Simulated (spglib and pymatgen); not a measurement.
Total pair distribution g(r) of the ideal crystal, all pairs weighted alike, broadened by a Gaussian of σ = 0.08 Å:

(r (Å), g(r)): (2.3, 0.00); (2.4, 0.09); (2.5, 1.03); (2.6, 3.11); (2.7, 2.84); (2.8, 0.85); (2.9, 0.46); (3.0, 2.69); (3.1, 5.49); (3.2, 3.50); (3.3, 1.04); (3.4, 0.22); (3.5, 0.02); (3.6, 0.00); (3.7, 0.00); (3.8, 0.00); (3.9, 0.00); (4.0, 0.00); (4.1, 0.00); (4.2, 0.00); (4.3, 0.06); (4.4, 0.48); (4.5, 1.34); (4.6, 2.05); (4.7, 1.86); (4.8, 2.19); (4.9, 2.47); (5.0, 1.06); (5.1, 0.62); (5.2, 1.60); (5.3, 1.91); (5.4, 1.44); (5.5, 0.44); (5.6, 0.04); (5.7, 0.10); (5.8, 0.63); (5.9, 1.48); (6.0, 1.51)

Problem. To which candidate does the pair distribution belong?
A. Y10Cd3Ru, P6₃/mmc (No. 194), a = b = 9.6387 Å, c = 9.8711 Å, α = β = 90.00°, γ = 120.00°
B. Y3(FeRu2)2, P-1 (No. 2), a = 5.2008 Å, b = 5.2416 Å, c = 13.1031 Å, α = 88.81°, β = 89.25°, γ = 62.08°
C. Y2Ga2Fe15, R-3m, hexagonal axes (No. 166), a = b = 8.4542 Å, c = 12.4938 Å, α = β = 90.00°, γ = 120.00°
D. YSi2Ru3, P6/mmm (No. 191), a = b = 5.5739 Å, c = 3.6355 Å, α = β = 90.00°, γ = 120.00°

Solution. B, Y3(FeRu2)2, P-1 (No. 2), a = 5.2008 Å, b = 5.2416 Å, c = 13.1031 Å, α = 88.81°, β = 89.25°, γ = 62.08°

Other candidates: YSi2Ru3, DFT-relaxed, Materials Project mp-1024974; Y2Ga2Fe15, DFT-relaxed, Materials Project mp-1188725; Y10Cd3Ru, DFT-relaxed, Materials Project mp-1192484.

Coordinates from mp-1216267 of the Materials Project (computed, not measured). Worked out with spglib and pymatgen to 0.01 Å.
